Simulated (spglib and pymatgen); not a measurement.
# CsAlH₄(OF₂)₂ in C2/c

```cif
data_H16Al4Cs4F16O8
_chemical_formula_sum 'Cs4 Al4 H16 O8 F16'
_space_group_name_H-M_alt 'C2/c'
_space_group_IT_number 15
_space_group_name_Hall '-C 2yc'
_cell_length_a 11.52216
_cell_length_b 6.82231
_cell_length_c 9.06195
_cell_angle_alpha 90.000
_cell_angle_beta 123.420
_cell_angle_gamma 90.000
loop_
_space_group_symop_operation_xyz
  'x, y, z'
  '-x, -y, -z'
  '-x, y, -z+1/2'
  'x, -y, z+1/2'
  'x+1/2, y+1/2, z'
  '-x+1/2, -y+1/2, -z'
  '-x+1/2, y+1/2, -z+1/2'
  'x+1/2, -y+1/2, z+1/2'
loop_
_atom_site_label
_atom_site_type_symbol
_atom_site_symmetry_multiplicity
_atom_site_Wyckoff_symbol
_atom_site_fract_x
_atom_site_fract_y
_atom_site_fract_z
_atom_site_occupancy
Cs1 Cs 4 e 0.00000 0.22084 0.25000 1
Al1 Al 4 c 0.25000 0.25000 0.00000 1
H1 H 8 f 0.31678 0.09464 0.30705 1
H2 H 8 f 0.05469 0.72747 0.16579 1
O1 O 8 f 0.35613 0.15979 0.24499 1
F1 F 8 f 0.41206 0.32934 0.03052 1
F2 F 8 f 0.22908 0.49207 0.07053 1
```

Do the factor-group analysis of the Γ-point phonons.

Point group 2/m, 24 atoms in the primitive cell, 72 modes. Γ = 16Ag + 17Bg + 19Au + 20Bu. Acoustic: Au + 2Bu. IR active: 18Au + 18Bu. Raman active: 16Ag + 17Bg. Silent: none. (Labels as in phonopy's character tables, standard setting.)

Which tensor components does the point group allow?

Point group: 2/m
Centre of inversion: yes
Chiral (Sohncke) group: no
Spontaneous polarisation: forbidden
Dielectric tensor: 4 independent; non-zero ε11, ε22, ε33, ε13
Piezoelectric tensor: all zero
Elastic tensor: 13 independent; non-zero C11, C12, C13, C15, C22, C23, C25, C33, C35, C44, C46, C55, C66

(Cartesian frame: b along y, a along x; Voigt indices.)

Structure: Materials Project mp-1191186, relaxed with DFT. Worked out with spglib and pymatgen to 0.01 Å.
